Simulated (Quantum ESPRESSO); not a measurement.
# A self-consistent single point of Au (Fm-3m, 1 atom in the cell) with Quantum ESPRESSO

Computed with PBEsol, SSSP 1.1.2 efficiency (PBE) pseudopotentials (plane waves; Quantum ESPRESSO).

This input was run:

```fortran
&CONTROL
    calculation = 'scf'
    prefix = 'run'
    outdir = './tmp/'
    pseudo_dir = './'
    tprnfor = .true.
    tstress = .true.
/
&SYSTEM
    ibrav = 0
    nat = 1
    ntyp = 1
    ecutwfc = 60
    occupations = 'smearing'
    smearing = 'fermi-dirac'
    degauss = 0.0073499
    input_dft = 'pbesol'
/
&ELECTRONS
    conv_thr = 1.0d-10
    mixing_beta = 0.7
/
ATOMIC_SPECIES
Au   196.9666  Au_ONCV_PBE-1.0.oncvpsp.upf
CELL_PARAMETERS {angstrom}
   0.00000000     2.03388000     2.03388000
   2.03388000     0.00000000     2.03388000
   2.03388000     2.03388000     0.00000000
ATOMIC_POSITIONS {crystal}
Au    0.00000000    0.00000000    0.00000000
K_POINTS {automatic}
10 10 10  0 0 0
```

Output, abridged:

```
     Message from routine setup:
     using ibrav=0 with symmetry is DISCOURAGED, use correct ibrav instead
     G-vector sticks info
     --------------------
     sticks:   dense  smooth     PW     G-vecs:    dense   smooth      PW
     Sum         499     499    163                 7119     7119    1363

     bravais-lattice index     =            0
     lattice parameter (alat)  =       5.4355  a.u.
     unit-cell volume          =     113.5540 (a.u.)^3
     number of atoms/cell      =            1
     number of atomic types    =            1
     number of electrons       =        19.00
     number of Kohn-Sham states=           14
     kinetic-energy cutoff     =      60.0000  Ry
     charge density cutoff     =     240.0000  Ry
     scf convergence threshold =      1.0E-10
     mixing beta               =       0.7000
     number of iterations used =            8  plain     mixing
     Exchange-correlation= PBESOL
                           (   1   4  10   8   0   0   0)

     crystal axes: (cart. coord. in units of alat)
               a(1) = (   0.000000   0.707107   0.707107 )
               a(2) = (   0.707107   0.000000   0.707107 )
               a(3) = (   0.707107   0.707107   0.000000 )

     reciprocal axes: (cart. coord. in units 2 pi/alat)
               b(1) = ( -0.707107  0.707107  0.707107 )
               b(2) = (  0.707107 -0.707107  0.707107 )
               b(3) = (  0.707107  0.707107 -0.707107 )

     ./Au_ONCV_PBE-1.0.oncvpsp.upf
     Pseudo is Norm-conserving, Zval = 19.0
     Using radial grid of 1278 points,  8 beta functions with:

     atomic species   valence    mass     pseudopotential
     Au               19.00   196.96660     Au( 1.00)

     48 Sym. Ops., with inversion, found

   Cartesian axes

     site n.     atom                  positions (alat units)
         1        Au     tau(   1) = (   0.0000000   0.0000000   0.0000000  )

     number of k points=    47  Fermi-Dirac smearing, width (Ry)=  0.0073
                       cart. coord. in units 2pi/alat
        k(    1) = (   0.0000000   0.0000000   0.0000000), wk =   0.0020000
        k(    2) = (   0.0707107   0.0707107  -0.0707107), wk =   0.0160000
        k(    3) = (   0.1414214   0.1414214  -0.1414214), wk =   0.0160000
   [... 44 lines left out ...]

     Dense  grid:     7119 G-vectors     FFT dimensions: (  27,  27,  27)

     Initial potential from superposition of free atoms

     starting charge      18.9999, renormalised to      19.0000

     Self-consistent Calculation

     iteration #  1     ecut=    60.00 Ry     beta= 0.70
     Davidson diagonalization with overlap
     ethr =  1.00E-02,  avg # of iterations =  4.9

     Threshold (ethr) on eigenvalues was too large:
     Diagonalizing with lowered threshold

     Davidson diagonalization with overlap
     ethr =  4.78E-06,  avg # of iterations =  5.5

     total energy              =    -274.46688015 Ry
     estimated scf accuracy    <       0.00087228 Ry

     iteration #  2     ecut=    60.00 Ry     beta= 0.70
     Davidson diagonalization with overlap
     ethr =  4.59E-06,  avg # of iterations =  1.0

     total energy              =    -274.46692094 Ry
     estimated scf accuracy    <       0.00008953 Ry

     iteration #  3     ecut=    60.00 Ry     beta= 0.70
     Davidson diagonalization with overlap
     ethr =  4.71E-07,  avg # of iterations =  2.0

     total energy              =    -274.46693004 Ry
     estimated scf accuracy    <       0.00002550 Ry

     iteration #  4     ecut=    60.00 Ry     beta= 0.70
     Davidson diagonalization with overlap
     ethr =  1.34E-07,  avg # of iterations =  2.0

     total energy              =    -274.46693473 Ry
     estimated scf accuracy    <       0.00000008 Ry

     iteration #  5     ecut=    60.00 Ry     beta= 0.70
     Davidson diagonalization with overlap
     ethr =  4.25E-10,  avg # of iterations =  2.0

     total energy              =    -274.46693475 Ry
     estimated scf accuracy    <          2.6E-09 Ry

     iteration #  6     ecut=    60.00 Ry     beta= 0.70
     Davidson diagonalization with overlap
     ethr =  1.36E-11,  avg # of iterations =  2.0

     End of self-consistent calculation

          k = 0.0000 0.0000 0.0000 (   893 PWs)   bands (ev):

   -84.9043 -36.0096 -36.0096 -36.0096  10.7247  16.1116  16.1116  16.1116
    17.6890  17.6890  35.2096  39.2802  39.2802  39.2802

          k = 0.0707 0.0707-0.0707 (   908 PWs)   bands (ev):

   -84.9031 -36.0319 -36.0130 -36.0130  11.0745  16.0001  16.2278  16.2278
    17.6406  17.6406  35.5963  37.4209  39.7015  39.7015

   [... 45 blocks of this kind left out ...]

     the Fermi energy is    20.8165 ev

!    total energy              =    -274.46693475 Ry
     estimated scf accuracy    <          3.7E-11 Ry
     smearing contrib. (-TS)   =      -0.00133909 Ry
     internal energy E=F+TS    =    -274.46559566 Ry

     The total energy is F=E-TS. E is the sum of the following terms:
     one-electron contribution =     -85.94503776 Ry
     hartree contribution      =      51.95615913 Ry
     xc contribution           =     -25.15923675 Ry
     ewald contribution        =    -215.31748029 Ry

     convergence has been achieved in   6 iterations

     Forces acting on atoms (cartesian axes, Ry/au):

     atom    1 type  1   force =     0.00000000    0.00000000    0.00000000

     Total force =     0.000000     Total SCF correction =     0.000000

          total   stress  (Ry/bohr**3)                   (kbar)     P=       14.82
   0.00010073   0.00000000   0.00000000           14.82        0.00        0.00
   0.00000000   0.00010073   0.00000000            0.00       14.82        0.00
   0.00000000   0.00000000   0.00010073            0.00        0.00       14.82

   JOB DONE.
```

The run converged in 6 iterations.

The starting cell has typed, rounded lattice constants, without a prior relaxation at this level. Its lattice was rescaled by up to half a per cent.
